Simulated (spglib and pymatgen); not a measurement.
## CsHoZnSe$_{3}$: a form to analyse

This cell was written in a non-standard basis with a shifted origin.

```yaml
crystal:
  lattice:
    - [-1.96343, -1.66437, 3.23458]
    - [5.68582, -17.68061, -5.64630]
    - [0.82294, 5.61868, 6.03207]
  atoms:
    - { symbol: Cs, position: [0.56950, 0.12643, 0.46293] }
    - { symbol: Cs, position: [0.55426, 0.62643, 0.49341] }
    - { symbol: Ho, position: [0.06188, 0.37643, 0.47817] }
    - { symbol: Ho, position: [0.56188, 0.87643, 0.47817] }
    - { symbol: Se, position: [0.25794, 0.12643, 0.08605] }
    - { symbol: Se, position: [0.11974, 0.93490, 0.36245] }
    - { symbol: Se, position: [0.38708, 0.43490, 0.82777] }
    - { symbol: Se, position: [0.00402, 0.81796, 0.59389] }
    - { symbol: Se, position: [0.86582, 0.62643, 0.87029] }
    - { symbol: Se, position: [0.73668, 0.31796, 0.12857] }
    - { symbol: Zn, position: [0.85097, 0.12643, 0.89999] }
    - { symbol: Zn, position: [0.27279, 0.62643, 0.05635] }
```

Question: Reduce this cell to its standard setting and name the space group.

Answer: Orthorhombic, point group mmm, Pearson symbol oS24; the primitive cell holds 12 atoms. Sites, in one of the equivalent choices of origin:

Space group Cmcm (No. 63); a = 4.1337 Å, b = 16.0450 Å, c = 10.9257 Å, α = β = γ = 90.00°

```json
[
 {"atom": "Cs", "site": "4c", "symmetry": "m2m", "x": "0.0000", "y": "0.7424", "z": "0.2500"},
 {"atom": "Ho", "site": "4a", "symmetry": "2/m..", "x": "0.0000", "y": "0.0000", "z": "0.0000"},
 {"atom": "Zn", "site": "4c", "symmetry": "m2m", "x": "0.0000", "y": "0.4609", "z": "0.2500"},
 {"atom": "Se", "site": "8f", "symmetry": "m..", "x": "0.0000", "y": "0.3837", "z": "0.0585"},
 {"atom": "Se", "site": "4c", "symmetry": "m2m", "x": "0.0000", "y": "0.0539", "z": "0.2500"}
]
```

Structure: Materials Project mp-505712, relaxed with DFT. Analysis: spglib and pymatgen, 0.01 Å.
